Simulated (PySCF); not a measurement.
Gas-phase reaction: Si₂C + 4 SiH₂Cl + 2 Cl₂ → 6 SiHCl + CH₂Cl₂

Computed with PySCF and rigid-rotor harmonic-oscillator thermochemistry at 1 bar. S°(298 K) at PBE0/def2-TZVP differs from the NASA 1993 table for Si₂C (+23 J/mol/K); whether the harmonic model or the table's entry is off was not settled. † marks an energy on the PBE0/def2-TZVP geometry and frequencies. MP2 and CCSD(T) freeze the core. Open shells (unrestricted): SiH₂Cl (multiplicity 2); the rest are closed-shell singlets. SiH₂Cl, SiHCl: computed as isolated molecules; such fragments, hydroxides, amides, oligomers or adducts are transient or little studied in the gas. MP2 isn't extrapolated to the basis-set limit; its ΔH°(298 K) is -379.3 kJ in def2-SVP and -372.6 kJ in def2-TZVPP. CCSD(T) isn't extrapolated to the basis-set limit; its ΔH°(298 K) is -434.6 kJ in def2-SVP and -420.2 kJ in def2-TZVPP. The harmonic model lacks anharmonicity and excited electronic states, which grow with temperature; levels with a mode under 35 cm⁻¹ are left out. Warning, large T1 diagnostic: Si₂C (CCSD(T)/def2-SVP†).

ΔH° and ΔS° at 298 K: CCSD(T)/def2-SVP† -435 kJ, 19 J/K; M06-2X/def2-TZVP† -409 kJ, 19 J/K; MP2/def2-SVP† -379 kJ, 19 J/K.

### Question
With the heat capacities included, give log10 K (1 bar) at 500, 1000, 1400, 1600, 2000 K from CCSD(T)/def2-SVP†, M06-2X/def2-TZVP†, MP2/def2-SVP†.

### Answer
```csv
T (K),CCSD(T)/def2-SVP†,M06-2X/def2-TZVP†,MP2/def2-SVP†
500,46.3,43.7,40.6
1000,23.4,22.1,20.6
1400,16.8,15.9,14.8
1600,14.8,13.9,12.9
2000,11.8,11.2,10.4
```
